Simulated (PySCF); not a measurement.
Gas-phase reaction: 4 SnHCl3 + 3 SnH3F = SnHF3 + 6 SnH2Cl2

Energies from PySCF (xtb for GFN2), thermal terms from the rigid-rotor harmonic-oscillator model, ideal gas at 1 bar. † marks an energy on the PBE0/def2-TZVP geometry and frequencies; other levels use their own. All species are closed-shell singlets. B3LYP is the form with VWN-RPA correlation. Sn: scalar-relativistic def2 core potential, no spin-orbit coupling. SnHCl3, SnH3F, SnHF3, SnH2Cl2: computed as isolated molecules; such fragments, hydroxides, amides, oligomers or adducts are transient or little studied in the gas. The harmonic model lacks anharmonicity and excited electronic states, which grow with temperature; levels with a mode under 35 cm⁻¹ are left out. Soft modes under 120 cm⁻¹ make the harmonic entropy rough for SnHCl3, SnH2Cl2.

ΔH° and ΔS° at 298 K: B3LYP/def2-TZVP† -26 kJ, 24 J/K; GFN2-xTB 21 kJ, 27 J/K; PBE/def2-SVP -22 kJ, 24 J/K; PBE0/def2-QZVP† -28 kJ, 24 J/K.

**Question.** With the heat capacities included, give log10 K (1 bar) at 600, 1000, 1200, 1600, 2000 K from B3LYP/def2-TZVP†, GFN2-xTB, PBE/def2-SVP, PBE0/def2-QZVP†.

**Answer.** 
```json
[
 {"T (K)": "600", "B3LYP/def2-TZVP†": "3.5", "GFN2-xTB": "-0.4", "PBE/def2-SVP": "3.1", "PBE0/def2-QZVP†": "3.7"},
 {"T (K)": "1000", "B3LYP/def2-TZVP†": "2.6", "GFN2-xTB": "0.4", "PBE/def2-SVP": "2.3", "PBE0/def2-QZVP†": "2.7"},
 {"T (K)": "1200", "B3LYP/def2-TZVP†": "2.3", "GFN2-xTB": "0.6", "PBE/def2-SVP": "2.1", "PBE0/def2-QZVP†": "2.4"},
 {"T (K)": "1600", "B3LYP/def2-TZVP†": "2.1", "GFN2-xTB": "0.9", "PBE/def2-SVP": "1.9", "PBE0/def2-QZVP†": "2.1"},
 {"T (K)": "2000", "B3LYP/def2-TZVP†": "1.9", "GFN2-xTB": "1.0", "PBE/def2-SVP": "1.8", "PBE0/def2-QZVP†": "1.9"}
]
```
